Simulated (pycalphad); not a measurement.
Source of the numbers: pycalphad with the COST 507 light-alloy database (1999); pressure 1 atm. These are 1990s assessments: newer ones move some temperatures and phases. Phase fractions are per mole of atoms.

Question: Give the equilibrium state of Cu-8.9Al (at.%) at 1077 °C.

Answer: liquid, fraction 0.833, with 9.0 Al at.%; fcc, fraction 0.167, with 8.4 Al at.%.
